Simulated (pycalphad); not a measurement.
Source of the numbers: pycalphad with the COST 507 light-alloy database (1999); pressure 1 atm. The data set is of 1999 and partly superseded. Phase fractions are per mole of atoms.

### Question
Give the equilibrium state of Al-81.8Sn (at.%) at 287 °C.

### Answer
```
T = 560.00 K, P = 101325 Pa, N = 1 mol of atoms
G = -29627 J/mol, H = 14007 J/mol, S = 77.92 J/(mol K)  (SER reference)
chemical potentials (J/mol): Al -18166, Sn -32176
phase             fraction      x(Al)      x(Sn)
LIQUID              0.8511     0.0389     0.9611
FCC_A1              0.1489     0.9999   0.000114
```

### Question
Give the equilibrium state of Al-81.8Sn (at.%) at 87 °C.

### Answer
```
T = 360.00 K, P = 101325 Pa, N = 1 mol of atoms
G = -17089 J/mol, H = 1690 J/mol, S = 52.16 J/(mol K)  (SER reference)
chemical potentials (J/mol): Al -10336, Sn -18592
phase             fraction      x(Al)      x(Sn)
BCT_A5              0.8188    0.00097     0.9990
FCC_A1              0.1812     1.0000   3.22e-07
```

FCC_A1 is fcc; BCT_A5 is bct (Sn).
